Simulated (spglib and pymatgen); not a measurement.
Zr₃Zn₃N structure problem

Data:

```xyz
28
Lattice="0.0000 6.0443 6.0443 6.0443 0.0000 6.0443 6.0443 6.0443 0.0000" Properties=species:S:1:pos:R:3 pbc="T T T"
Zr     2.2639     6.0443     6.0443
Zr     3.0221     5.2861     3.0221
Zr     9.8246     6.0443     6.0443
Zr     3.0221     0.7582     3.0221
Zr     6.0443     2.2639     6.0443
Zr     3.0221     3.0221     5.2861
Zr     6.0443     9.8246     6.0443
Zr     3.0221     3.0221     0.7582
Zr     6.0443     6.0443     2.2639
Zr     5.2861     3.0221     3.0221
Zr     6.0443     6.0443     9.8246
Zr     0.7582     3.0221     3.0221
Zn     7.0149     7.0149     5.0737
Zn     8.0958    10.0370     8.0958
Zn     5.0737     5.0737     5.0737
Zn    10.0370     8.0958     8.0958
Zn     7.0149     5.0737     7.0149
Zn     8.0958     8.0958    10.0370
Zn     5.0737     7.0149     7.0149
Zn    10.0370    10.0370    10.0370
Zn     4.5332     4.5332     7.5553
Zn     4.5332     7.5553     4.5332
Zn     7.5553     7.5553     7.5553
Zn     7.5553     4.5332     4.5332
N      4.5332     4.5332     1.5111
N      4.5332     1.5111     4.5332
N      1.5111     1.5111     1.5111
N      1.5111     4.5332     4.5332
```

Question: Find the space group, the conventional cell and the occupied Wyckoff positions.

Answer: Cubic, point group m-3m, Pearson symbol cF112; the primitive cell holds 28 atoms. Sites, in one of the equivalent choices of origin:

Space group Fd-3m, origin choice 1 (No. 227); a = b = c = 12.0885 Å, α = β = γ = 90.00°

| atom | site | symmetry | x | y | z |
|---|---|---|---|---|---|
| Zr | 48f | 2.mm | 0.0000 | 0.0000 | 0.3127 |
| Zn | 32e | .3m | 0.3303 | 0.3303 | 0.3303 |
| Zn | 16c | .-3m | 0.1250 | 0.1250 | 0.1250 |
| N | 16d | .-3m | 0.6250 | 0.6250 | 0.6250 |

The structure is the DFT-relaxed one (GGA, GGA+U or r2SCAN) of Materials Project entry mp-722937. (spglib and pymatgen; tolerance 0.01 Å.)
